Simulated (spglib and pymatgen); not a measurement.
```cif
data_Be60Ni32Zr24
_chemical_formula_sum 'Zr24 Be60 Ni32'
_space_group_name_H-M_alt 'Fm-3m'
_space_group_IT_number 225
_space_group_name_Hall '-F 4 2 3'
_cell_length_a 11.01838
_cell_length_b 11.01838
_cell_length_c 11.01838
_cell_angle_alpha 90.000
_cell_angle_beta 90.000
_cell_angle_gamma 90.000
loop_
_atom_site_label
_atom_site_type_symbol
_atom_site_symmetry_multiplicity
_atom_site_Wyckoff_symbol
_atom_site_fract_x
_atom_site_fract_y
_atom_site_fract_z
_atom_site_occupancy
Zr1 Zr 24 e 0.00000 0.00000 0.21252 1
Be1 Be 32 f 0.17750 0.17750 0.17750 1
Be2 Be 24 d 0.00000 0.25000 0.25000 1
Be3 Be 4 b 0.50000 0.50000 0.50000 1
Ni1 Ni 32 f 0.37571 0.37571 0.37571 1
```

Question: What layers does a cut along (001) meet, and what is the surface unit cell?

Answer: Surface mesh 7.791 Å × 7.791 Å, angle 90.0°, area 60.70 Å². The stacking repeats (up to a lateral shift) every 5.509 Å. Layers (atoms within 0.1 Å grouped), per mesh:

```
layer  height (Å)    atoms  gap to next (Å)
-----  ----------  -------  ---------------
1            0.00  Be3 Zr4             1.37
2            1.37      Ni4             0.59
3            1.96      Be4             0.39
4            2.34       Zr             0.41
5            2.75      Be4             0.41
6            3.17       Zr             0.39
7            3.55      Be4             0.59
8            4.14      Ni4             1.37
```

The structure is the DFT-relaxed one (GGA, GGA+U or r2SCAN) of Materials Project entry mp-1207425. By spglib and pymatgen, symprec 0.01 Å.
